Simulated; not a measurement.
The compound is MnO2 (1T sheet).

The cell holds 3 atoms: 1 Mn and 2 O. Cell: a = 2.735 Å, b = 2.735 Å, c = 28.557 Å, α = 90.0°, β = 90.0°, γ = 120.0°. Vacuum lies along c.

```
Mn O
1.0
     0.00000    1.93378    1.93378
     1.93378   -1.93378    0.00000
    16.48761   16.48761  -16.48761
Mn O
1 2
Direct
  0.00000 0.00000 0.32179
  0.33333 0.66667 0.35670
  0.66667 0.33333 0.28687
```

The structure was relaxed with PBEsol. The structure was generated from a model, not taken from a measurement. The runs that relaxed it are not among those shown. The program's search for lower electronic states was switched off, so nothing shows that the state found is the lowest. PAW set soft_2, made with PBE.

A constrained-RPA run (non-magnetic PBEsol; Mn d, bands v2 to c3, 6×6×1 mesh, medium accuracy) builds 5 functions on bands 4.4 eV wide, with 3.0 electrons in the window. The bare on-site interaction is 17.4 eV and the bare J 0.55 eV.

**Question.** What U and J survive the screening?

On the Mn d shell, U = 4.51 eV (26 % of the bare value), U′ = 3.65 eV, J = 0.41 eV.

The parent state is non-magnetic and the interaction static (zero frequency); U depends on the window and the orbitals, so it belongs to this model alone.

The run (SCF and constrained RPA, PBEsol, MnO2, 3 atoms, k-mesh 9×9×1, cutoff 420 eV, screening k-mesh 6×6×1) took 39 s on 8 threads of Arm Neoverse V2, shared host.

[Paths, hosts, dates, memory and timing lines, banners, echoed tables and standing remarks are left out of the program output.]

[Logs are printed without paths, hosts, clocks, repeated set-up lines and the standing remarks that a program may print on its own settings, such as how far it seeks lower states.]

[Runs of the session that timed out or met a known fault of the program may be left out.]

[Hosts, paths, dates, database ids (printed as entryN), source tags and the programs' standing remarks are cut or masked in the printed files.]
